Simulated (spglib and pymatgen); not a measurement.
This cell was written in a non-standard basis with a shifted origin.

```cif
data_Ca2Fe2O24P8
_chemical_formula_sum 'Ca2 Fe2 O24 P8'
_space_group_name_H-M_alt 'P 1'
_space_group_IT_number 1
_cell_length_a 13.51669
_cell_length_b 10.11314
_cell_length_c 8.79564
_cell_angle_alpha 64.223
_cell_angle_beta 49.404
_cell_angle_gamma 105.372
loop_
_space_group_symop_operation_xyz
  'x, y, z'
loop_
_atom_site_label
_atom_site_type_symbol
_atom_site_fract_x
_atom_site_fract_y
_atom_site_fract_z
_atom_site_occupancy
Ca1 Ca 0.92965 0.64008 0.07696 1
Ca2 Ca 0.42965 0.64008 0.48336 1
Fe1 Fe 0.67965 0.14008 0.78016 1
Fe2 Fe 0.17965 0.14008 0.78016 1
O1 O 0.37975 0.90528 0.81356 1
O2 O 0.78215 0.06988 0.88566 1
O3 O 0.78935 0.09168 0.52346 1
O4 O 0.36325 0.75068 0.28746 1
O5 O 0.68675 0.49088 0.95256 1
O6 O 0.03025 0.58008 0.81876 1
O7 O 0.47955 0.37488 0.97896 1
O8 O 0.86325 0.75068 0.29506 1
O9 O 0.87975 0.90528 0.58136 1
O10 O 0.99605 0.52948 0.27286 1
O11 O 0.97955 0.37488 0.74676 1
O12 O 0.06995 0.18848 0.69446 1
O13 O 0.53025 0.58008 0.60036 1
O14 O 0.56995 0.18848 0.03686 1
O15 O 0.28215 0.06988 0.53986 1
O16 O 0.57715 0.21028 0.67466 1
O17 O 0.17255 0.78928 0.31756 1
O18 O 0.32905 0.70008 0.74156 1
O19 O 0.67255 0.78928 0.60776 1
O20 O 0.82905 0.70008 0.95996 1
O21 O 0.18675 0.49088 0.24276 1
O22 O 0.28935 0.09168 0.86586 1
O23 O 0.49605 0.52948 0.26526 1
O24 O 0.07715 0.21028 0.02046 1
P1 P 0.64605 0.63128 0.59546 1
P2 P 0.71325 0.64888 0.96486 1
P3 P 0.14605 0.63128 0.54086 1
P4 P 0.86215 0.01728 0.41666 1
P5 P 0.36215 0.01728 0.90146 1
P6 P 0.49715 0.26288 0.14366 1
P7 P 0.21325 0.64888 0.01946 1
P8 P 0.99715 0.26288 0.65886 1
```

**Question.** Find the space group, the conventional cell and the occupied Wyckoff positions.

**Answer.** Monoclinic, point group 2/m, Pearson symbol mS72; the primitive cell holds 36 atoms. Sites, in one of the equivalent choices of origin:

Space group C2/c (No. 15); a = 12.400 Å, b = 8.796 Å, c = 10.263 Å, α = 90.00°, β = 118.56°, γ = 90.00°

```tsv
atom	site	symmetry	x	y	z
Ca	4e	2	0.0000	0.0468	0.7500
Fe	4c	-1	0.2500	0.2500	0.0000
P	8f	1	0.3114	0.0076	0.3053
P	8f	1	0.0044	0.2773	0.4752
O	8f	1	0.0746	0.3951	0.1563
O	8f	1	0.1326	0.6339	0.0651
O	8f	1	0.2742	0.0788	0.1581
O	8f	1	0.2851	0.4229	0.1727
O	8f	1	0.4447	0.2462	0.0730
O	8f	1	0.0300	0.1408	0.4106
```

Structure: Materials Project mp-1045812, relaxed with DFT. Analysis: spglib and pymatgen, 0.01 Å.
